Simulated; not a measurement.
Some atoms of an NVE trajectory of Ge, cell Ge64, brought to this temperature after a much hotter stage [in the run: it was liquid; mean temperature 1702 K (target 1700 K); density 4.96 g/cm³]; time step 3.0 fs, velocity Verlet. Computed with PBE (plane waves, PAW). On the run's last frame a denser k-mesh moved the forces by 0.086 eV/Å rms, the static pressure by -0.01 GPa and the free energy by 0 meV/atom, which is about how far such values are converged.

```csv
atom,mass (u),x y z (Å),v (Å/fs),F (eV/Å)
Ge10,72.630,1.90389 2.06417 7.30595,-0.005500 0.004128 0.004499,0.6166 -0.4669 0.1384
Ge11,72.630,4.91217 1.01102 9.61813,-0.003420 -0.000816 -0.005040,-0.0407 -0.4170 0.1745
Ge16,72.630,12.32325 9.30266 7.65557,0.002464 -0.007220 0.002853,-0.3684 -0.2834 -0.9974
Ge19,72.630,9.86558 5.87357 -0.69906,-0.000925 0.001828 0.003990,-0.5107 0.3983 0.1867
Ge26,72.630,1.95915 8.29597 1.07726,-0.003409 -0.001411 0.002731,0.2042 0.1478 0.3014
Ge27,72.630,-4.57612 1.95995 2.55454,0.007409 -0.001232 -0.005461,0.4941 -0.7509 -0.9450
Ge32,72.630,1.46777 5.69730 -3.08619,-0.001259 0.001700 -0.001320,0.2804 0.1095 0.7040
Ge36,72.630,4.02181 6.47384 -1.66259,-0.003899 -0.004089 0.002617,-0.0571 -0.4831 -0.2036
```

Give their positions one step later.

x' = x + vΔt + FΔt²/(2m), with 1 eV/(Å·u) = 0.0096485 Å/fs².
```csv
atom,x' y' z' (Å)
Ge10,1.88776 2.07628 7.31953
Ge11,4.90189 1.00832 9.60311
Ge16,12.33042 9.28084 7.66353
Ge19,9.86250 5.87929 -0.68698
Ge26,1.94905 8.29183 1.08563
Ge27,-4.55360 1.95581 2.53759
Ge32,1.46417 5.70246 -3.08973
Ge36,4.01008 6.46128 -1.65486
```
